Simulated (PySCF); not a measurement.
Mean polarisability (bohr³) of eight silicon and germanium compounds: PBE beside HF, computed with PySCF for isolated molecules in the bases named; differences from unrounded values. The eight are the first of their class met in an unordered collection, after screening for sound electronic states; none was chosen by its value. Each molecule has one DFT geometry for both levels.

| molecule | basis | HF | PBE | difference |
|---|---|---|---|---|
| C₂H₇NSi₂, SMILES [SiH2]1[Si@H](N)C=C1 | def2-TZVP | 77.6 | 85.6 | 8.0 |
| C4H11NSi, SMILES C(/[SiH3])=C(\C)CN | def2-TZVP | 81.4 | [?] | [?] |
| C3H6FNSi, SMILES F[C@@H]1CN=C1[SiH3] | def2-TZVP | 64.2 | [?] | [?] |
| Se(Cl)(GeH3) (ClGeH3Se), SMILES [GeH3][Se]Cl | def2-TZVPD | 74.1 | 80.6 | 6.5 |
| C₂H₉NSi₃, SMILES [SiH3]C1=N[SiH2][SiH2]C1 | def2-TZVP | 103.6 | 119.3 | 15.7 |
| Ge(H)2(Me)(vinyl) (C3H8Ge), SMILES C=[CH][GeH2][CH3] | def2-TZVP | 64.4 | 69.1 | 4.7 |
| C3H6O2Si, SMILES C1(=O)[SiH2]O[C@@H]1C | def2-TZVP | 60.1 | 69.1 | 9.0 |
| C3H7NSi, SMILES N1C[SiH2]C=1C | def2-TZVP | 63.9 | [?] | [?] |

Question: Fill in the missing entries. (Estimate from the structure and the level; the computed values follow.)

Answer: 
- C3H6FNSi, SMILES F[C@@H]1CN=C1[SiH3], PBE: 71.3
- C3H6FNSi, SMILES F[C@@H]1CN=C1[SiH3], difference: 7.1
- C4H11NSi, SMILES C(/[SiH3])=C(\C)CN, PBE: 90.0
- C4H11NSi, SMILES C(/[SiH3])=C(\C)CN, difference: 8.6
- C3H7NSi, SMILES N1C[SiH2]C=1C, PBE: 71.0
- C3H7NSi, SMILES N1C[SiH2]C=1C, difference: 7.0

PBE lies below HF in 0 and above it in 8 of the eight; the mean signed difference is 8.3 and the largest 15.7 bohr³.
